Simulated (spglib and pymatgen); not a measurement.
## Gd2CoSi2 structure problem

Space group C2/m (No. 12); a = 10.589 Å, b = 4.144 Å, c = 10.014 Å, α = 90.00°, β = 119.52°, γ = 90.00°

```csv
atom,site,symmetry,x,y,z
Gd,4i,m,0.0019,0.0000,0.6733
Gd,4i,m,0.1870,0.0000,0.1026
Co,4i,m,0.2733,0.0000,0.6185
Si,4i,m,0.3455,0.0000,0.4346
Si,4i,m,0.0002,0.5000,0.1278
```

Question: List the strongest reflections for Cu Kα radiation (λ = 1.54184 Å).

Answer: Simulated powder pattern, Cu Kα, λ = 1.54184 Å (kinematic, ideal powder, no thermal factors, no anomalous dispersion; the 30 strongest lines at most, above 1 %, up to 2θ = 90°):

| 2θ (°) | I/Imax (%) | hkl |
|---|---|---|
| 23.54 | 92 | (110) |
| 25.95 | 32 | (201) |
| 27.05 | 69 | (-2 0 3) |
| 27.56 | 14 | (111) |
| 27.95 | 24 | (-1 1 2) |
| 33.60 | 95 | (-3 1 1) |
| 33.89 | 36 | (-4 0 2) |
| 33.93 | 70 | (-3 1 2) |
| 34.41 | 100 | (112) |
| 34.61 | 41 | (202) |
| 34.95 | 93 | (-1 1 3) |
| 35.05 | 24 | (-4 0 1) |
| 35.88 | 14 | (-2 0 4) |
| 37.33 | 60 | (-3 1 3) |
| 39.11 | 22 | (400) |
| 40.63 | 24 | (-4 0 4) |
| 41.45 | 32 | (004) |
| 41.81 | 52 | (311) |
| 43.68 | 67 | (020) |
| 52.13 | 24 | (-2 2 3) |
| 54.50 | 19 | (510) |
| 56.35 | 22 | (-5 1 5) |
| 56.41 | 17 | (-4 2 2) |
| 56.89 | 20 | (222) |
| 57.82 | 18 | (313) |
| 59.75 | 29 | (-3 1 6) |
| 61.18 | 14 | (-4 2 4) |
| 61.79 | 19 | (024) |
| 65.78 | 36 | (-7 1 3) |
| 79.44 | 13 | (423) |

The structure is the DFT-relaxed one (GGA, GGA+U or r2SCAN) of Materials Project entry mp-1080595. Analysis: spglib and pymatgen, 0.01 Å.
